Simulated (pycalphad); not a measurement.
**Effect of Sn content in Zn-Sn**

CALPHAD calculation (pycalphad, COST 507 light-alloy database (1999)), 1 atm. These are 1990s assessments: newer ones move some temperatures and phases. Amounts are mole fractions of atoms.

One of these alloys has its liquidus at 417 °C, its solidus at 199 °C, and holds hcp (Zn) 0.99, bct (Sn) 0.01 at 127 °C. Which?
A) Zn-0.52Sn (at.%)
B) Zn-3.11Sn (at.%)
C) Zn-6.21Sn (at.%)
D) Zn-2.07Sn (at.%)
E) Zn-8.28Sn (at.%)

A, Zn-0.52Sn (at.%). The others: Zn-2.07Sn (at.%), liquidus 410, solidus 199; Zn-3.11Sn (at.%), liquidus 405, solidus 199; Zn-6.21Sn (at.%), liquidus 394, solidus 199; Zn-8.28Sn (at.%), liquidus 389, solidus 199
